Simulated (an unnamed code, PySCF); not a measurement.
This unnamed-code input computes a CCSD(T)/cc-pVDZ energy:

Input for the unnamed code:
```yaml
crystal:
  periodic: [false, false, false]
  atoms:
    - {symbol: N, position_ang: [-0.00000000, -0.00000000, -1.72022924]}
    - {symbol: C, position_ang: [-0.00000000, -0.00000000, -0.58190494]}
    - {symbol: C, position_ang: [0.00000000, 0.00000000, 0.78307236]}
    - {symbol: N, position_ang: [0.00000000, 0.00000000, 1.93863969]}
    - {symbol: H, position_ang: [-0.00000000, -0.00000000, -2.73587765]}
basis:
  gaussian:
    orbitals: cc-pVDZ
total_charge: 1
magnetization: {spin_polarized: false}
correlation: {method: ccsd_t, electrons: outside_noble_gas}
```

### Question
Write an input for the same energy in PySCF and say what it gives.

### Answer

```python
from pyscf import gto, scf, mp, cc as ccmod

mol = gto.M(
    atom='''
    N    -0.00000000   -0.00000000   -1.72022924
    C    -0.00000000   -0.00000000   -0.58190494
    C     0.00000000    0.00000000    0.78307236
    N     0.00000000    0.00000000    1.93863969
    H    -0.00000000   -0.00000000   -2.73587765
    ''',
    basis='cc-pvdz',
    charge=1,
    spin=0,
    verbose=4,
)

mf = scf.RHF(mol)
mf.conv_tol = 1e-10
mf.max_cycle = 100
mf.kernel()
mp2 = mp.MP2(mf, frozen=4).run()
cc = ccmod.CCSD(mf, frozen=4)
cc.max_cycle = 100
cc.kernel()
et = cc.ccsd_t()
print(f'E(CCSD(T)) = {cc.e_tot + et:.9f}')
```
It gives -185.44888 Eh, and the unnamed code -185.44888 Eh, a difference of 0.00 mEh.

It need not be the lowest isomer of its formula.
